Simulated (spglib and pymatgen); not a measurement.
An unreduced description of a crystal follows.

```xyz
4
Lattice="-1.7737 3.0722 0.0000 1.7737 3.0722 0.0000 0.0000 2.0481 -6.5050" Properties=species:S:1:pos:R:3 pbc="T T T"
Hf    -1.3898     4.2081    -2.8161
Li     0.3840     7.2802    -6.1158
S      0.3840     3.1840    -1.2663
S      0.3840     5.2321    -4.3581
```

Task: Find the space group, the conventional cell and the occupied Wyckoff positions.

Result: Trigonal, point group 3m, Pearson symbol hR4; the primitive cell holds 4 atoms. Sites, in one of the equivalent choices of origin:

Space group R3m, hexagonal axes (No. 160); a = 3.5474 Å, b = 3.5474 Å, c = 19.5149 Å, α = 90.00°, β = 90.00°, γ = 120.00°

| atom | site | symmetry | x | y | z |
|---|---|---|---|---|---|
| Li | 3a | 3m | 0.0000 | 0.0000 | 0.1669 |
| Hf | 3a | 3m | 0.0000 | 0.0000 | 0.9978 |
| S | 3a | 3m | 0.0000 | 0.0000 | 0.4102 |
| S | 3a | 3m | 0.0000 | 0.0000 | 0.5851 |

The structure is the DFT-relaxed one (GGA, GGA+U or r2SCAN) of Materials Project entry mp-1207212. By spglib and pymatgen, symprec 0.01 Å.
